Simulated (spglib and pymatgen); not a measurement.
This cell was written in a non-standard basis with a shifted origin.

```
TlFe2S3
1.0
    3.76363     0.48055    -5.89280
    2.94024     8.12718     0.96705
    6.27296    -3.83801    -4.64231
Fe S Tl
4 6 2
Direct
  0.93234   0.91318   0.46900
  0.43234   0.91318   0.96900
  0.00186   0.62842   0.68424
  0.50186   0.62842   0.18424
  0.96710   0.88312   0.68894
  0.01838   0.60612   0.91194
  0.91582   0.15740   0.46322
  0.41582   0.93548   0.74130
  0.51838   0.38420   0.19002
  0.46710   0.65848   0.96430
  0.96710   0.42922   0.23504
  0.46710   0.11238   0.41820
```

Find the space group, the conventional cell and the occupied Wyckoff positions.

Orthorhombic, point group mmm, Pearson symbol oS24; the primitive cell holds 12 atoms. Sites, in one of the equivalent choices of origin:

Space group Cmcm (No. 63); a = 8.927 Å, b = 10.807 Å, c = 5.149 Å, α = β = γ = 90.00°

```
atom  site  symmetry       x       y       z
----  ----  --------  ------  ------  ------
Tl      4c       m2m  0.0000  0.3416  0.2500
Fe      8e       2..  0.1424  0.0000  0.0000
S       4c       m2m  0.0000  0.1123  0.7500
S       8g       ..m  0.2756  0.1110  0.2500
```

Structure: Materials Project mp-1103174, relaxed with DFT. Worked out with spglib and pymatgen to 0.01 Å.
